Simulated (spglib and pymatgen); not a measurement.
```
MnZnF6
1.0
    2.45127     1.41524     4.43507
   -2.45127     1.41524     4.43507
    0.00000    -2.83048     4.43507
Mn Zn F
1 1 6
Direct
  0.00000   0.00000   0.00000
  0.50000   0.50000   0.50000
  0.89887   0.23322   0.63130
  0.10113   0.76678   0.36870
  0.23322   0.63130   0.89887
  0.76678   0.36870   0.10113
  0.63130   0.89887   0.23322
  0.36870   0.10113   0.76678
```

Task: Compute the reciprocal basis b1, b2, b3 (a_i·b_j = 2π δ_ij).

Result: rows in 1/Å:
```
 1.2816   0.7399   0.4722
-1.2816   0.7399   0.4722
 0.0000  -1.4799   0.4722
```

Zone volume 2.687 Å⁻³.

Task: How many irreducible k-points remain of a Γ-centred 11×11×11 mesh, with time reversal?

Result: 226 of 1331.

The structure is the DFT-relaxed one (GGA, GGA+U or r2SCAN) of Materials Project entry mp-1386276. Analysis: spglib and pymatgen, 0.01 Å.
